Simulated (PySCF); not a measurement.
Gas-phase reaction: GeO2 + 4 F = GeF4 + O2

Energies from PySCF (xtb for GFN2), thermal terms from the rigid-rotor harmonic-oscillator model, ideal gas at 1 bar. † marks an energy on the PBE0/def2-TZVP geometry and frequencies; other levels use their own. MP2 freezes the core. Open shells (unrestricted): F (multiplicity 2), O2 (multiplicity 3); the rest are closed-shell singlets. GFN2 has no spin-polarisation term. Spin-orbit splitting is ignored; it lowers the true energy and changes the entropy of F. Ge: all electrons, no relativistic terms. GeO2: computed as isolated molecules; such fragments, hydroxides, amides, oligomers or adducts are transient or little studied in the gas. MP2 isn't extrapolated to the basis-set limit.

LDA/def2-TZVP† gives ΔH°(298 K) = -1745 kJ.

Question: What do MP2/def2-SVP†, GFN2-xTB, HF/def2-TZVP† give?

Answer: MP2/def2-SVP†: -1440 kJ; GFN2-xTB: -944 kJ; HF/def2-TZVP†: -1100 kJ. For scale, ΔH°(298 K) is -1745 kJ at this level, -1460 kJ at ωB97M-V/def2-TZVP†, and runs from -1745 to -944 kJ over the 20 levels computed.
